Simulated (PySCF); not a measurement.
Gas-phase reaction: SnF4 + SnCl4 → 2 SnF2 + 2 Cl2

Energies from PySCF (xtb for GFN2), thermal terms from the rigid-rotor harmonic-oscillator model, ideal gas at 1 bar. † marks an energy on the PBE0/def2-TZVP geometry and frequencies; other levels use their own. MP2 and CCSD(T) freeze the core. All species are closed-shell singlets. B3LYP is the form with VWN-RPA correlation. Sn: scalar-relativistic def2 core potential, no spin-orbit coupling. MP2 isn't extrapolated to the basis-set limit. CCSD(T) isn't extrapolated to the basis-set limit.

| level | ΔH°(298 K), kJ |
|---|---|
| B3LYP/def2-TZVP† | 429 |
| CCSD(T)/def2-SVP† | 567 |
| CCSD(T)/def2-TZVPP† | 532 |
| GFN2-xTB | [?] |
| MP2/def2-SVP† | [?] |
| PBE/def2-SVP | 479 |
| PBE0/def2-QZVP† | [?] |
| PBE0/def2-SVP† | 529 |
| PBE0/def2-TZVP | 498 |
| ωB97X-V/def2-TZVP† | [?] |

Complete the blanks.


- GFN2-xTB, ΔH°(298 K), kJ: -31
- MP2/def2-SVP†, ΔH°(298 K), kJ: 628
- PBE0/def2-QZVP†, ΔH°(298 K), kJ: 495
- ωB97X-V/def2-TZVP†, ΔH°(298 K), kJ: 531
